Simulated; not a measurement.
# Random alloy of the monoclinic HfO2-TiO2 line, x = 0.125 (96 atoms): relaxation and levels of theory

Which bonds does the relaxation leave, and how do the Kohn-Sham gap, forces and pressure change with k-mesh and functional?

Calculated with an electronic-structure code: Kohn-Sham DFT, PBE, PAW (set soft_2), plane waves; cutoff 420 eV, k-mesh 2×2×2, fermi-dirac smearing of 0.025 eV.

**The cell**

The cell holds 96 atoms: 28 Hf, 64 O and 4 Ti. Its edges and angles: a = 10.216 Å, b = 10.315 Å, c = 10.574 Å, α = 90.0°, β = 99.6°, γ = 90.0°. It derives from HfO2 (monoclinic HfO2-TiO2) and TiO2, repeated 2×2×2. Monoclinic HfO2-TiO2: 96 atoms, 4 of 32 Hf sites given to Ti at random, cell and internal coordinates interpolated linearly between the end members (Vegard's rule); not relaxed, displaced by a Gaussian of 0.02 Å. Lattice constants are starting values near those of PBE.

Cell and atoms were relaxed with PBE. The walk converged after 9 steps by the program's count, with a largest force component of 0.00575 eV/Å; it began at an r.m.s. force component of 0.59 eV/Å. The edges went from 10.216, 10.315, 10.574 to 10.263, 10.340, 10.689 Å, and the volume from 11.444 to 11.651 Å³ an atom (+1.8 %).

The input of the reference single point:

```yaml
crystal:
  lattice:
    - [10.26302, 0.01022, -0.00265]
    - [0.01032, 10.34042, -0.00244]
    - [-1.77419, -0.00423, 10.54037]
  atoms:
    - { symbol: Hf, position: [0.14016, 0.01895, 0.10561] }
    - { symbol: Hf, position: [0.36235, 0.26888, 0.14716] }
    - { symbol: Hf, position: [0.36144, 0.47964, 0.39498] }
    - { symbol: Hf, position: [0.14201, 0.22541, 0.35681] }
    [... 90 atom lines left out ...]
    - { symbol: O, position: [0.77294, 0.62198, 0.76236] }
    - { symbol: O, position: [0.7219, 0.87, 0.98868] }
kpoints:
  mp_grid: { grid: [2, 2, 2] }
hamiltonian:
  xc: pbe
scf:
  occupations: { method: fermi_dirac, width: 0.025 }
output:
  forces: true
  stress: true
  populations: true
  dos:
    method: { smearing: { sigma: 0.08 } }
    de: 0.05
    projected: { site_lists: { Hf: [Hf], O: [O], Ti: [Ti] } }
  eigenvalues: true
  write_density: true
  write_potential: true
  volumetric_format: npy
```

**Bonds after relaxation**

Bonds by pair of elements; cutoffs follow the first minimum of g(r), held within bounds set by covalent radii, and pairs that aren't listed don't count as bonded:

| pair A-B | cutoff (Å) | bonds | mean length (Å) | spread (Å) | shortest (Å) | B about A | A about B |
| --- | --- | --- | --- | --- | --- | --- | --- |
| O-Hf | 2.82 | 196 | 2.16 | 0.084 | 2.02 | 3.06 | 7 |
| O-Ti | 2.64 | 28 | 2.12 | 0.201 | 1.85 | 0.438 | 7 |

How many atoms have how many bonded neighbours:

| element | mean | 3 | 4 | 7 |
| --- | --- | --- | --- | --- |
| Hf | 7 | 0 | 0 | 28 |
| O | 3.5 | 32 | 32 | 0 |
| Ti | 7 | 0 | 0 | 4 |

**Levels of theory**

Single points at the relaxed geometry:

| functional | k-mesh | Kohn-Sham gap (eV) | pressure (GPa) | r.m.s. force component (eV/Å) | SCF cycles | time |
| --- | --- | --- | --- | --- | --- | --- |
| PBE | 2×2×2 | 2.734 | -0.01 | 0.002 | 11 | 11 s |
| PBE | 3×3×2 | 2.734 | -0.01 | 0.002 | 11 | 15 s |
| PBE | 1×1×1 | 2.735 | 0.02 | 0.007 | 11 | 4.7 s |
| HSE06 | 1×1×1 | 4.319 | -5.82 | 0.107 | 27 | 58 s |
| r2SCAN | 2×2×2 | 3.082 | -5.52 | 0.045 | 11 | 16 s |
| PBEsol | 2×2×2 | 2.713 | -7.14 | 0.042 | 11 | 9.5 s |

The gap is that between the highest filled and lowest empty Kohn-Sham level on the run's k-points. Cutoffs: 420 eV for PBE, HSE06 and PBEsol; 500 eV for r2SCAN.

**Findings**

The Kohn-Sham gap is 2.73 eV with PBE on the 2×2×2 mesh and 2.73 eV on 3×3×2. On the 1×1×1 mesh HSE06 changes the gap by +1.58 eV against PBE. Carrying that shift over to the 3×3×2 mesh gives 2.73 + 1.58 = 4.32 eV, an estimate that takes the shift to be alike at all k-points. On the reference's mesh the gap changes with r2SCAN by +0.35 eV and PBEsol by -0.02 eV. Against the reference the pressure changes with r2SCAN by -5.5 GPa and PBEsol by -7.1 GPa; a negative change means a smaller volume than PBE would take. The denser mesh moves the energy by +0.0 meV/atom and the pressure by +0.00 GPa.

Limits: All single points share the geometry relaxed with PBE. One random arrangement of the atoms on their sites. Spin–orbit coupling is left out, which matters for the levels of the heavy elements. In some runs the program notes that the exchange threshold is loose for the stress and the SCF threshold is loose for the stress.

Wall times in the study that this comes from, which may hold more runs than are used here (Hf7TiO16, 96 atoms), all on 1 × NVIDIA H100 80GB HBM3 with 6 threads of AMD EPYC 7R13 (Zen 3), shared host:

| run | level | k-mesh | cutoff | wall time |
| --- | --- | --- | --- | --- |
| SCF | PBE | 2×2×2 | 420 eV | 6.7 s |
| cell relaxation | PBE | 2×2×2 | 420 eV | 55 s |
| SCF and DOS | PBE | 2×2×2 | 420 eV | 11 s |
| SCF and DOS | PBE | 3×3×2 | 420 eV | 15 s |
| SCF and DOS | PBE | 1×1×1 | 420 eV | 4.7 s |
| SCF and DOS | HSE06 | 1×1×1 | 420 eV | 58 s |
| SCF and DOS | r2SCAN | 2×2×2 | 500 eV | 16 s |
| SCF and DOS | PBEsol | 2×2×2 | 420 eV | 9.5 s |

[Logs are printed without paths, hosts, clocks, repeated set-up lines and the standing remarks that a program may print on its own settings, such as how far it seeks lower states.]

[Hosts, paths, dates, database ids (printed as entryN), source tags and the programs' standing remarks are cut or masked in the printed files.]
